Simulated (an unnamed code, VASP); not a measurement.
# Ga2SeO in two plane-wave programs

One calculation is typed for both programs; each brings its own data sets. How far apart do they land? Of the first pair: The structure shown is the start of the unnamed-code relaxation below; VASP solves that cell, so the two are compared at the walk's first step.

Program: the unnamed code. Level of theory: plane waves, with VASP 6.6.1 beside it; PBE. Results are calculated unless marked as measured.

**1. Starting point**

The cell holds 4 atoms: 1 Se, 2 Ga and 1 O. Cell: a = 3.448 Å, b = 3.448 Å, c = 32.521 Å, α = 90.0°, β = 90.0°, γ = 120.0°. Vacuum lies along c. The height across the vacuum is the one that the program set for its solve, not the one typed.

Structure file:

```cif
data_structure
_symmetry_space_group_name_H-M 'P 1'
_symmetry_Int_Tables_number 1
_cell_length_a 3.4483
_cell_length_b 3.4483
_cell_length_c 32.5209
_cell_angle_alpha 90.000
_cell_angle_beta 90.000
_cell_angle_gamma 120.000
_cell_volume 334.88
loop_
_atom_site_label
_atom_site_type_symbol
_atom_site_fract_x
_atom_site_fract_y
_atom_site_fract_z
_atom_site_occupancy
Se1 Se 0.00000 0.00000 0.25142 1
Ga2 Ga 0.66667 0.33333 0.35614 1
Ga3 Ga 0.66667 0.33333 0.28579 1
O4 O 0.00000 0.00000 0.38550 1
```

**2. The unnamed code: relaxation, PBE**

The unnamed code runs on its default PAW (the set named soft_2) files.

The two programs are compared at the cell with which this relaxation starts, whose forces are those of its first step.

input.yaml

```yaml
crystal:
  lattice:
    - [3.44825111, 0.0, 0.0]
    - [-1.72412556, 2.98627306, 0.0]
    - [0.0, 0.0, 20.71316188]
  atoms:
    - { symbol: Se, position: [0.0, 0.0, 0.39474257] }
    - { symbol: Ga, position: [0.66666667, 0.33333333, 0.55916283] }
    - { symbol: Ga, position: [0.66666667, 0.33333333, 0.44870689] }
    - { symbol: O, position: [0.0, 0.0, 0.60525743] }
  periodic: [true, true, false]
kpoints:
  mp_grid: { grid: [9, 9, 1] }
scf:
  occupations: { method: fermi_dirac, width: 0.05 }
hamiltonian:
  xc: pbe
  pseudopotentials: { kind: paw }
output:
  forces: true
  stress: true
relax:
  f_tol: 0.02
  max_steps: 50
  cell: {}
```

On the command line:

```sh
> dft run input.yaml --threads 4 --pin off --max-ram 8192MiB --backend cpu --events-out ev --progress --plain --runs-dir out
```

Numbers of over 12 decimals in the logs are rounded to 6 here.

What it wrote:

```text
Warning: crystal.periodic: the lattice vector that does not repeat stood 0.000° off the slab's normal, 20.713 Å along it as the deck builds it. The run solves the slab on a vector along the normal, 32.521 Å long, with every atom where it was (on the deck's vector they left 16.35 Å outside them, and the widest stretch free of ions among them is 2.29 Å). A fractional position that the run reports is one of the run's ce [...]
crystal.periodic: the lattice vector that does not repeat stood 0.000° off the slab's normal, 20.713 Å along it as the deck builds it. The run solves the slab on a vector along the normal, 32.521 Å long, with every atom where it was (on the deck's vector they left 16.35 Å outside them, and the widest stretch free of ions among them is 2.29 Å). A fractional position that the run reports is one of the run's cell, which [...]
Engine: dft, x86_64-unknown-linux-gnu
Pseudopotentials: kind: paw
Pseudopotential: Se, paw, valence charge 16, recommended cutoff 420 eV (normal), Se.paw
Pseudopotential: Ga, paw, valence charge 13, recommended cutoff 420 eV (normal), Ga.paw
Pseudopotential: O, paw, valence charge 6, recommended cutoff 420 eV (normal), O.paw
Functional definition: PBE
  parameter kappa = 0.804
  parameter beta = 0.066725
  exchange = pbe_x(kappa = kappa, mu = beta*pi^2/3)
  correlation = pbe_c(beta = beta)
Crystal: 4 atoms, lattice volume = 334.881 Å³
Basis set: ecut = 420 eV, 6505 PW (Γ), exchange–correlation on 48×48×450 points (8 copies of the dense FFT grid, shifted against one another)
Bands: 29, of which v1, the nominal top of the filled ones, is band 24 counted from 1 (23 counted from 0)
Symmetry: 6 space group operations
Space group: P3m1 (ITA 156), of the structure as read, at distance tolerance 6.9e-5 Å
k-points: 12 of 81 (time reversal used)
Non-local potential: Se, projectors of the file, l = 0: 2, l = 1: 2, l = 2: 3, l = 3: 1
Non-local potential: Ga, projectors of the file, l = 0: 2, l = 1: 2, l = 2: 3, l = 3: 1
Non-local potential: O, projectors of the file, l = 0: 2, l = 1: 2, l = 2: 1
PAW form: soft (Blöchl's): semilocal exchange-correlation on the pseudo side does not see the compensation charge
PAW one-centre angular grid: Se, 590 points (default); XC on 64 Gauss nodes
PAW one-centre angular grid: Ga, 590 points (default); XC on 64 Gauss nodes
PAW one-centre angular grid: O, 110 points (default); XC on 64 Gauss nodes
Initial density: superposition of atomic densities (neutral atoms: chi_scale 0, normalization atom), corrected by the library's trained network
Initial wavefunctions: pseudopotential atomic-orbital guess
Functional: x = pbe(κ = 0.804, μ = 0.219515), c = pbe(β = 0.066725)
[...]
SCF iter   4: F=—  HF=-13603.292142 eV  |F-HF|=—  |Δ(HF+E_count)|=   2.60e-3  Δρ=5.90e-4  dr2=9.32e-4  ethr=5.08e-5  ⟨swp⟩=2.9  Hψ=571  notcnv=0  defer=5
SCF iter   5: F=—  HF=-13603.291950 eV  |F-HF|=—  |Δ(HF+E_count)|=   1.92e-4  Δρ=1.50e-4  dr2=1.29e-4  ethr=1.94e-6  ⟨swp⟩=2.8  Hψ=631  notcnv=0  defer=5
SCF iter   6: F=—  HF=-13603.291926 eV  |F-HF|=—  |Δ(HF+E_count)|=   2.37e-5  Δρ=5.35e-5  dr2=7.13e-6  ethr=2.68e-7  ⟨swp⟩=2.5  Hψ=474  notcnv=0  defer=5
SCF iter   7: F=—  HF=-13603.291931 eV  |F-HF|=—  |Δ(HF+E_count)|=   4.87e-6  Δρ=1.91e-5  dr2=8.47e-7  ethr=1.49e-8  ⟨swp⟩=3.1  Hψ=714  notcnv=0  defer=5
SCF iter   8: F=-13603.291932 eV  HF=-13603.291931 eV  |F-HF|=9.12e-8  |Δ(HF+E_count)|=   6.10e-7  Δρ=5.37e-6  dr2=6.16e-8  ethr=8.33e-10  ⟨swp⟩=6.3  Hψ=1609  notcnv=0
SCF 3 converged in 8 iterations: F = -13603.291932 eV  dr2 = 6.16e-8
relax step   3: F+E_penalty+E_count = -13603.29193153 eV  Δ(F+E_penalty+E_count) = -3.910e-2 eV  max|allowed force component| = 1.734e-1 eV/Å  Δτ_max = 0.0564 Å  P = +0.022 N/m  Ω = 337.006 Å³  energy of the carried Pulay correction = -5.676e-4 eV  fix = [c, alpha, beta]  reactions: c +0.000 N/m  (8 SCF iters, dr2 threshold 4.00e-7 eV, accepted)
[...]
relax step   4: F+E_penalty+E_count = -13603.29359244 eV  Δ(F+E_penalty+E_count) = -1.661e-3 eV  max|allowed force component| = 2.935e-2 eV/Å  Δτ_max = 0.0106 Å  P = +0.040 N/m  Ω = 337.405 Å³  energy of the carried Pulay correction = -6.737e-4 eV  fix = [c, alpha, beta]  reactions: c +0.000 N/m  (6 SCF iters, dr2 threshold 4.00e-7 eV, accepted)
[...]
relax step   5: F+E_penalty+E_count = -13603.29358784 eV  Δ(F+E_penalty+E_count) = +4.598e-6 eV  max|allowed force component| = 1.834e-3 eV/Å  Δτ_max = 0.0021 Å  P = +0.018 N/m  Ω = 337.660 Å³  energy of the carried Pulay correction = -7.414e-4 eV  fix = [c, alpha, beta]  reactions: c +0.000 N/m  (5 SCF iters, dr2 threshold 5.38e-8 eV, accepted)
[...]
relax step   6: F+E_penalty+E_count = -13603.29444254 eV  Δ(F+E_penalty+E_count) = -8.547e-4 eV  max|allowed force component| = 1.830e-3 eV/Å  Δτ_max = 0.0000 Å  P = +0.034 N/m  Ω = 337.660 Å³  fix = [c, alpha, beta]  reactions: c +0.000 N/m  stress off target by 3.42e-2 N/m on what of the cell is left free  SCF on the basis re-selected at this cell (its energy is not comparable with the rows above)  (9 SCF iters)
basis re-selected at this cell: Δ(F+E_penalty+E_count) = -8.547e-4 eV, ΔP = +0.016 N/m vs the last step (what re-selecting the basis moved, of the pressure what is left beyond the Pulay correction that the steps carried, after the strain that the cell walked since its last selection, with what the two solves' SCF thresholds leave and, on support functions, any second-order correction that the steps lacked; it is no m [...]
SCF converged after 9 iterations
Free energy (F): -13603.294443 eV
Harris-Foulkes:  -13603.294443 eV  (|F-HF|=2.89e-10)
Internal energy: -13603.294105 eV  (E = F + TS)
E sigma→0 (E₀):  -13603.294274 eV
Entropy (-TS):   -0.000337 eV (-0.084 meV/atom)
Fermi energy:    -4.781779 eV
--- Per-component energies (eV) ---
  E_band       = -1125.233739
  E_kinetic    = 521.987638
  E_local      = -128594.236000  (includes V_loc(G=0)·N_el)
  E_nonlocal   = 303.989030
  E_hartree    = 63796.109275
  E_xc         = -314.634043
  E_vxc        = -306.230310  (∫ρ·V_xc dr)
  E_paw        = -6049.050642  (= ΣΔE_a)
  E_vpaw       = -642.964431  (= ΣTr[D̂ρ^β])
  E_aug_tail   = 0.001492  (compensation charges beyond the density's cutoff)
  E_ewald      = 56732.539144
  E_smearing   = -0.000337  (= −TS)
  E_closure    = -0.000000  (closes the sum)
  Σ components = -13603.294443   (vs F -13603.294443, Δ=0.00e0)
--- Forces (eV/Å), atoms counted from 1 ---
  atom   1  Se     0.00000000    -0.00000000    -0.00182980
  atom   2  Ga     0.00000000     0.00000000     0.00084906
  atom   3  Ga    -0.00000000     0.00000000     0.00116259
  atom   4  O      0.00000000     0.00000000    -0.00018225
  max |Σ_I F_I| component: 3.89e-7 eV/Å
--- 2D stress c σ (N/m, compression-positive) ---
        0.034185       0.000000       0.000000
        0.000000       0.034185      -0.000000
        0.000000      -0.000000       0.000000
  P = ½ c Tr σ = 0.0342 N/m
--- Relaxed structure (5 steps of the walk, 5 accepted, 1 SCFs on fresh bases) ---
  F+E_penalty+E_count = -13603.29444254 eV   max|allowed force component| = 1.830e-3 eV/Å   (the final SCF, on the basis selected at the relaxed cell)
  cell:  # Å, volume = 337.6600 Å³
    - [3.462530, 2.8987048103359404e-9, 0]
    - [-1.731265, 2.998639, 0]
    - [0, 0, 32.520857]
  atoms:
    - { symbol: Se, position: [-2.775557561562891e-17, -5.551115123125783e-17, 0.246833] }
    - { symbol: Ga, position: [0.666667, 0.333333, 0.364141] }
    - { symbol: Ga, position: [0.666667, 0.333333, 0.287660] }
    - { symbol: O, position: [-2.7755575615628914e-17, -5.551115123125783e-17, 0.380217] }
```

Run time: 13 s. Hardware: 4 threads of Intel Xeon Platinum 8488C (Sapphire Rapids), shared host; peak memory 0.7 GiB.

In the SCF lines HF is the Harris–Foulkes energy and dr2 the Hartree energy of the density residual, in eV; the loop may stop once dr2 is under the threshold and the program's other checks hold. Hψ counts applications of the Hamiltonian.

**3. VASP: single point, PBE, start cell, pair 1**

The same cell, functional, mesh and smearing now go to VASP, with its own data sets.

Lines of VASP's logs that name or quote its potential files are left out.

INCAR

```
SYSTEM = Ga2SeO
PREC = Accurate
ENCUT = 520
EDIFF = 1E-06
NELM = 120
ISMEAR = -1
SIGMA = 0.05
LREAL = .FALSE.
ALGO = Normal
GGA = PE
NBANDS = 25
LORBIT = 11
LWAVE = .FALSE.
LCHARG = .FALSE.
ISIF = 2
LDIPOL = .TRUE.
IDIPOL = 3
DIPOL = 0.5 0.5 0.32
LVHAR = .TRUE.
LASPH = .TRUE.
GGA_COMPAT = .FALSE.
EFERMI = MIDGAP
NELMDL = -8
```

POSCAR

```
Ga2SeO
1.0
    3.4482510000      0.0000000000      0.0000000000
   -1.7241260000      2.9862730000      0.0000000000
    0.0000000000      0.0000000000     32.5208570000
Se Ga O
1 2 1
Direct
    0.0000000000      0.0000000000      0.2514191739
    0.6666668042      0.3333332217      0.3561415986
    0.6666668042      0.3333332217      0.2857900700
    0.0000000000      0.0000000000      0.3855001423
```

KPOINTS

```
Automatic mesh
0
Gamma
9 9 1
0 0 0
```

The projector-augmented-wave data sets are Se, Ga_d and O (PBE family, release 64).

On the command line:

```sh
> mpirun -np 1 vasp_std
```

What it wrote:

```text
[banner, memory and clock lines left out]
running    1 mpi-ranks, on    1 nodes
 distrk:  each k-point on    1 cores,    1 groups
 distr:  one band on    1 cores,    1 groups

 POSCAR found type information on POSCAR SeGaO
 POSCAR found :  3 types and       4 ions
 LDA part: xc-table for (Slater+PW92), standard interpolation
 POSCAR, INCAR and KPOINTS ok, starting setup
 FFT: planning ... GRIDC
 FFT: planning ... GRID_SOFT
 FFT: planning ... GRID
 WAVECAR not read
 entering main loop
       N       E                     dE             d eps       ncg     rms          rms(c)
DAV:   1     0.279128593698E+03    0.27913E+03   -0.16695E+04   672   0.134E+03
DAV:   2     0.280145877635E+02   -0.25111E+03   -0.24445E+03   773   0.301E+02
DAV:   3    -0.165140848734E+02   -0.44529E+02   -0.43789E+02   775   0.123E+02
DAV:   4    -0.186563786698E+02   -0.21423E+01   -0.21367E+01   872   0.314E+01
DAV:   5    -0.186797603183E+02   -0.23382E-01   -0.23356E-01   768   0.295E+00
DAV:   6    -0.186805561411E+02   -0.79582E-03   -0.79566E-03   911   0.562E-01
DAV:   7    -0.186805685416E+02   -0.12400E-04   -0.12398E-04   808   0.607E-02
DAV:   8    -0.186805691806E+02   -0.63898E-06   -0.63804E-06   720   0.128E-02    0.947E+00
DAV:   9    -0.170441365024E+02    0.16364E+01   -0.15108E+01   986   0.323E+01    0.708E+00
DAV:  10    -0.165398939491E+02    0.50424E+00   -0.67194E+00   926   0.156E+01    0.289E+00
DAV:  11    -0.165069716357E+02    0.32922E-01   -0.10946E+00   821   0.953E+00    0.107E+00
DAV:  12    -0.164910818636E+02    0.15890E-01   -0.21322E-01   916   0.396E+00    0.306E-01
DAV:  13    -0.164919707240E+02   -0.88886E-03   -0.21768E-02   784   0.105E+00    0.207E-01
DAV:  14    -0.164920004163E+02   -0.29692E-04   -0.44038E-03   784   0.518E-01    0.541E-02
[...]
DAV:  20    -0.164925660321E+02   -0.33862E-04   -0.60639E-06   608   0.435E-02    0.418E-03
DAV:  21    -0.164925912770E+02   -0.25245E-04   -0.27023E-06   565   0.157E-02    0.257E-03
DAV:  22    -0.164926000972E+02   -0.88202E-05   -0.51509E-07   541   0.813E-03    0.128E-03
DAV:  23    -0.164926091632E+02   -0.90660E-05   -0.28519E-07   525   0.448E-03    0.991E-04
DAV:  24    -0.164926152374E+02   -0.60741E-05   -0.28880E-07   525   0.939E-03    0.850E-04
DAV:  25    -0.164926165644E+02   -0.13271E-05   -0.12528E-07   525   0.452E-03    0.419E-04
DAV:  26    -0.164926180585E+02   -0.14940E-05   -0.38028E-08   498   0.164E-03    0.949E-05
DAV:  27    -0.164926190033E+02   -0.94484E-06   -0.24034E-08   503   0.100E-03
   1 F= -.16492619E+02 E0= -.16492619E+02  d E =-.144363E-09
```

(Continued in part 2 of 2.)

[Lines on the potential files, build, host, timing and source positions are cut from VASP's logs without a mark.]

[Logs are printed without paths, hosts, clocks, repeated set-up lines and the standing remarks that a program may print on its own settings, such as how far it seeks lower states.]

[Hosts, paths, dates, database ids (printed as entryN), source tags and the programs' standing remarks are cut or masked in the printed files.]

[VASP runs that did not converge can be left out without a line of their own.]
